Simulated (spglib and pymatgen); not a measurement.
CeAl₃Au: a form to analyse

A powder of CeAl3Au is tetragonal.

Simulated powder pattern, Ag Kα, λ = 0.560885 Å (kinematic, ideal powder, no thermal factors, no anomalous dispersion; the 18 strongest lines at most, above 1 %, up to 2θ = 30°):

```
2θ (°)  I/Imax (%)
------  ----------
5.89            34
8.01            44
10.54           58
11.57          100
12.09           54
14.93           44
16.06           13
16.56           36
16.96           14
18.93           54
20.68           18
21.17           17
22.37           30
23.71           13
24.19           13
24.45           15
28.55           16
29.77           12
```

Q: What lattice and cell parameters give these lines?

A: Centring I, a = 4.3177 Å, b = 4.3177 Å, c = 10.9084 Å, α = 90.00°, β = 90.00°, γ = 90.00°. Lines: 5.89° (002), 8.01° (101), 10.54° (110), 11.57° (103), 12.09° (112), 14.93° (200), 16.06° (202), 16.56° (105), 16.96° (211), 18.93° (213), 20.68° (116), 21.17° (220), 22.37° (215), 23.71° (310), 24.19° (303), 24.45° (312), 28.55° (323), 29.77° (316). The structure behind the pattern has space group I4mm (No. 107); the lines alone need not fix it.

Coordinates from mp-1070063 of the Materials Project (computed, not measured). Analysis: spglib and pymatgen, 0.01 Å.
